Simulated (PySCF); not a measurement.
C₂H₆O₂Si₂, SMILES C1=CO[SiH2][SiH2]O1.

Geometry optimised at PBE-D3(BJ)/def2-SVP. The structure was generated by enumeration, and PubChem lists no compound with its InChIKey, so it may never have been made.

Computed with PBE-D3(BJ)/def2-SVP in PySCF.

Frequencies are harmonic and unscaled.

```csv
mode,ν (cm⁻¹),IR (km/mol),moving atoms (share of kinetic energy)
1,98,9.5,"O 53 %, H 21 %, C 20 %"
2,99,0.0,"O 38 %, Si 27 %, H 27 %"
3,235,10.0,"Si 41 %, H 27 %, O 24 %"
4,294,1.2,"O 65 %, C 20 %, Si 10 %"
5,406,22.0,"H 74 %, Si 17 %"
6,434,0.9,"Si 81 %, H 18 %"
7,511,0.1,"C 67 %, H 18 %, O 14 %"
8,550,5.5,"H 71 %, Si 26 %"
9,664,8.3,"H 52 %, O 22 %, Si 19 %"
10,688,62.1,"H 52 %, O 24 %, Si 17 %"
11,689,17.6,"H 71 %, Si 13 %, C 12 %"
12,696,9.0,"O 36 %, H 34 %, Si 19 %, C 11 %"
13,727,78.8,"H 78 %, Si 12 %"
14,742,8.9,"H 71 %, C 18 %, O 10 %"
15,833,69.0,"C 60 %, O 24 %, H 13 %"
16,836,20.9,"H 79 %, C 17 %"
17,844,116.1,"H 77 %, Si 16 %"
18,902,129.8,H 94 %
19,915,70.6,H 94 %
20,1036,139.3,"O 41 %, H 29 %, C 28 %"
21,1167,155.0,"O 44 %, C 34 %, H 22 %"
22,1297,86.7,"H 70 %, O 21 %, C 8 %"
23,1342,17.3,"H 71 %, C 27 %"
24,1679,138.8,C 91 %
25,2140,11.9,H 97 %
26,2143,194.3,H 97 %
27,2189,72.1,H 97 %
28,2189,139.0,H 96 %
29,3118,0.2,H 92 %
30,3136,27.6,"H 91 %, C 9 %"
```
